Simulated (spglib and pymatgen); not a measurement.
Space group P6₃/mmc (No. 194); a = 4.2297 Å, b = 4.2297 Å, c = 16.3131 Å, α = 90.00°, β = 90.00°, γ = 120.00°

| atom | site | symmetry | x | y | z |
|---|---|---|---|---|---|
| Sm | 2b | -6m2 | 0.0000 | 0.0000 | 0.2500 |
| Sm | 2a | -3m. | 0.0000 | 0.0000 | 0.0000 |
| Zn | 4f | 3m. | 0.3333 | 0.6667 | 0.1431 |
| Ge | 4f | 3m. | 0.6667 | 0.3333 | 0.1156 |

All Zn atoms are moved by 0.15 Å along [110], the rest is kept.

Problem. Which space group has the crystal after this change?

Solution. Orthorhombic, point group mm2 (order 4, from 24), Pearson symbol oS24. Sites in one of the equivalent settings:

Space group Ama2 (No. 40); a = 16.3131 Å, b = 7.3261 Å, c = 4.2297 Å, α = β = γ = 90.00°

| atom | site | symmetry | x | y | z |
|---|---|---|---|---|---|
| Sm | 4b | m.. | 0.2500 | 0.0000 | 0.0000 |
| Sm | 4a | ..2 | 0.0000 | 0.0000 | 0.0000 |
| Zn | 8c | 1 | 0.1431 | 0.3333 | 0.0355 |
| Ge | 8c | 1 | 0.1156 | 0.1667 | 0.5000 |

Coordinates from mp-1208849 of the Materials Project (computed, not measured). (spglib and pymatgen; tolerance 0.01 Å.)
